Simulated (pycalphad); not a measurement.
# Effect of Sn content in Zn-Sn

All values are pycalphad results on the COST 507 light-alloy database (1999) (1 atm), not direct measurements. The data set is of 1999 and partly superseded. Phase fractions are per mole of atoms.

### Question
One of these alloys has its liquidus at 636 K, its solidus at 472 K, and holds hcp (Zn) 0.67, bct (Sn) 0.33 at 380 K. Which?
A. Zn-16.35Sn (at.%)
B. Zn-65.4Sn (at.%)
C. Zn-32.7Sn (at.%)

### Answer
C, Zn-32.7Sn (at.%). The others: Zn-16.35Sn (at.%), liquidus 649, solidus 472; Zn-65.4Sn (at.%), liquidus 565, solidus 472
